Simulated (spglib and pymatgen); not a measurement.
Space group I-4m2 (No. 119); a = b = 7.0190 Å, c = 6.1173 Å, α = β = γ = 90.00°

| atom | site | symmetry | x | y | z |
|---|---|---|---|---|---|
| Tb | 2d | -4m2 | 0.5000 | 0.0000 | 0.2500 |
| Gd | 2a | -4m2 | 0.0000 | 0.0000 | 0.0000 |
| P | 2c | -4m2 | 0.0000 | 0.5000 | 0.2500 |
| P | 2b | -4m2 | 0.0000 | 0.0000 | 0.5000 |
| O | 8i | .m. | 0.0000 | 0.3272 | 0.0911 |
| O | 8i | .m. | 0.1744 | 0.0000 | 0.3427 |

Decompose the zone-centre vibrations into irreducible representations and say which are IR or Raman active.

Point group -42m, 12 atoms in the primitive cell, 36 modes. Γ = 4A1 + 2A2 + 2B1 + 8B2 + 10E. Acoustic: B2 + E. IR active: 7B2 + 9E. Raman active: 4A1 + 2B1 + 7B2 + 9E. Silent: 2A2. (Labels as in phonopy's character tables, standard setting.)

The structure is the DFT-relaxed one (GGA, GGA+U or r2SCAN) of Materials Project entry mp-1217539. Analysis: spglib and pymatgen, 0.01 Å.
